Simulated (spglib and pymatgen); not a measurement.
```cif
data_B26Ni2Yb8
_chemical_formula_sum 'Yb8 Ni2 B26'
_space_group_name_H-M_alt 'P4/mnc'
_space_group_IT_number 128
_space_group_name_Hall '-P 4 2n'
_cell_length_a 7.36705
_cell_length_b 7.36705
_cell_length_c 6.75340
_cell_angle_alpha 90.000
_cell_angle_beta 90.000
_cell_angle_gamma 90.000
loop_
_atom_site_label
_atom_site_type_symbol
_atom_site_symmetry_multiplicity
_atom_site_Wyckoff_symbol
_atom_site_fract_x
_atom_site_fract_y
_atom_site_fract_z
_atom_site_occupancy
Yb1 Yb 8 h 0.18035 0.31064 0.00000 1
Ni1 Ni 2 a 0.00000 0.00000 0.00000 1
B1 B 2 b 0.00000 0.00000 0.50000 1
B2 B 8 g 0.40836 0.09164 0.25000 1
B3 B 16 i 0.16789 0.03828 0.26506 1
```

Decompose the zone-centre vibrations into irreducible representations and say which are IR or Raman active.

Point group 4/mmm, 36 atoms in the primitive cell, 108 modes. Γ = 6A1g + 7A2g + 7B1g + 6B2g + 11Eg + 7A1u + 8A2u + 6B1u + 5B2u + 17Eu. Acoustic: A2u + Eu. IR active: 7A2u + 16Eu. Raman active: 6A1g + 7B1g + 6B2g + 11Eg. Silent: 7A2g + 7A1u + 6B1u + 5B2u. (Labels as in phonopy's character tables, standard setting.)

The structure is the DFT-relaxed one (GGA, GGA+U or r2SCAN) of Materials Project entry mp-1202708. By spglib and pymatgen, symprec 0.01 Å.
